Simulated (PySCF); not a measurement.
Gas-phase reaction: 3 C₃H₇ (n-propyl) + 2 AlCl ⇌ Al(CH₃)₃ + AlCl₂ + 3 C₂H₄

Method: PySCF energies plus ideal-gas RRHO corrections (1 bar). † marks an energy on the PBE0/def2-TZVP geometry and frequencies; other levels use their own. MP2 freezes the core. 6-31G* has spherical d functions here. Open shells (unrestricted): C₃H₇ (n-propyl) (multiplicity 2), AlCl₂ (multiplicity 2); the rest are closed-shell singlets. No R ln 2 is added for the mirror-image form of C₃H₇ (n-propyl). Methyl groups turn as free rotors in Al(CH₃)₃. MP2 isn't extrapolated to the basis-set limit; its ΔH°(298 K) is -293.2 kJ in def2-SVP and -342.9 kJ in def2-TZVPP. The harmonic model lacks anharmonicity and excited electronic states, which grow with temperature; levels with a mode under 35 cm⁻¹ are left out. Internal rotation in C₃H₇ (n-propyl) is treated as a harmonic vibration of one conformer, which makes the entropy rough.

ΔH° and ΔS° at 298 K: HF/6-31G* -131 kJ, -18 J/K; HF/def2-TZVP† -193 kJ, -26 J/K; MP2/def2-SVP† -293 kJ, -26 J/K; PBE/def2-SVP -271 kJ, -20 J/K.

With the heat capacities included, give log10 K (1 bar) at 800, 1600, 1800, 2000, 2500 K from HF/6-31G*, HF/def2-TZVP†, MP2/def2-SVP†, PBE/def2-SVP.


| T (K) | HF/6-31G* | HF/def2-TZVP† | MP2/def2-SVP† | PBE/def2-SVP |
|---|---|---|---|---|
| 800 | 7.4 | 11.1 | 17.7 | 16.5 |
| 1600 | 2.9 | 4.5 | 7.8 | 7.4 |
| 1800 | 2.3 | 3.7 | 6.7 | 6.3 |
| 2000 | 1.9 | 3.1 | 5.7 | 5.5 |
| 2500 | 1.0 | 1.9 | 4.0 | 3.9 |
